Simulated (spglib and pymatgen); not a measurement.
## Na₂P₃HO₉ in P-1

```cif
data_H2Na4O18P6
_chemical_formula_sum 'Na4 H2 P6 O18'
_space_group_name_H-M_alt 'P-1'
_space_group_IT_number 2
_space_group_name_Hall '-P 1'
_cell_length_a 6.78858
_cell_length_b 7.26910
_cell_length_c 7.85666
_cell_angle_alpha 92.318
_cell_angle_beta 102.526
_cell_angle_gamma 90.003
loop_
_atom_site_label
_atom_site_type_symbol
_atom_site_symmetry_multiplicity
_atom_site_Wyckoff_symbol
_atom_site_fract_x
_atom_site_fract_y
_atom_site_fract_z
_atom_site_occupancy
Na1 Na 2 i 0.41510 0.35710 0.15460 1
Na2 Na 2 i 0.91210 0.34650 0.14680 1
H1 H 2 i 0.20360 0.02030 0.17840 1
P1 P 2 i 0.09540 0.16150 0.77760 1
P2 P 2 i 0.53670 0.16980 0.77600 1
P3 P 2 i 0.23310 0.63780 0.44780 1
O1 O 2 i 0.12480 0.31070 0.91890 1
O2 O 2 i 0.41480 0.68480 0.08100 1
O3 O 2 i 0.36020 0.01960 0.17920 1
O4 O 2 i 0.99090 0.02160 0.18860 1
O5 O 2 i 0.30530 0.11570 0.71580 1
O6 O 2 i 0.03480 0.76860 0.40450 1
O7 O 2 i 0.58980 0.22730 0.59800 1
O8 O 2 i 0.20610 0.47200 0.32610 1
O9 O 2 i 0.71570 0.37740 0.35940 1
```

Task: Do the factor-group analysis of the Γ-point phonons.

Result: Point group -1, 30 atoms in the primitive cell, 90 modes. Γ = 45Ag + 45Au. Acoustic: 3Au. IR active: 42Au. Raman active: 45Ag. Silent: none. (Labels as in phonopy's character tables, standard setting.)

Structure: Materials Project mp-978284, relaxed with DFT. Worked out with spglib and pymatgen to 0.01 Å.
